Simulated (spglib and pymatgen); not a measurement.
Space group P6₃/mcm (No. 193); a = b = 9.5415 Å, c = 6.3728 Å, α = β = 90.00°, γ = 120.00°

```
atom  site  symmetry       x       y       z
----  ----  --------  ------  ------  ------
Ce      6g       m2m  0.3841  0.3841  0.2500
Zr      2b      -3.m  0.0000  0.0000  0.0000
Sb      6g       m2m  0.2616  0.2616  0.7500
Sb      4d       3.2  0.3333  0.6667  0.0000
```

All Sb atoms are moved by 0.15 Å along [100], the rest is kept.

Q: What space group results, and how do the sites split?

A: Orthorhombic, point group mm2 (order 4, from 24), Pearson symbol oS36. Geometry alone; nothing is said of energy. Sites in one of the equivalent settings:

Space group Amm2 (No. 38); a = 6.373 Å, b = 16.526 Å, c = 9.541 Å, α = β = γ = 90.00°

```json
[
 {"atom": "Ce", "site": "4d", "symmetry": "m..", "x": "0.0000", "y": "0.3080", "z": "0.3080"},
 {"atom": "Ce", "site": "4e", "symmetry": "m..", "x": "0.5000", "y": "0.1920", "z": "0.1920"},
 {"atom": "Ce", "site": "2b", "symmetry": "mm2", "x": "0.5000", "y": "0.5000", "z": "0.1159"},
 {"atom": "Ce", "site": "2a", "symmetry": "mm2", "x": "0.0000", "y": "0.0000", "z": "0.3841"},
 {"atom": "Zr", "site": "4c", "symmetry": ".m.", "x": "0.2500", "y": "0.0000", "z": "0.0000"},
 {"atom": "Sb", "site": "4d", "symmetry": "m..", "x": "0.0000", "y": "0.1308", "z": "0.1465"},
 {"atom": "Sb", "site": "4e", "symmetry": "m..", "x": "0.5000", "y": "0.3692", "z": "0.3849"},
 {"atom": "Sb", "site": "2b", "symmetry": "mm2", "x": "0.5000", "y": "0.5000", "z": "0.7773"},
 {"atom": "Sb", "site": "2a", "symmetry": "mm2", "x": "0.0000", "y": "0.0000", "z": "0.7542"},
 {"atom": "Sb", "site": "8f", "symmetry": "1", "x": "0.2500", "y": "0.3333", "z": "0.0157"}
]
```

The structure is the DFT-relaxed one (GGA, GGA+U or r2SCAN) of Materials Project entry mp-1213800. Analysis: spglib and pymatgen, 0.01 Å.
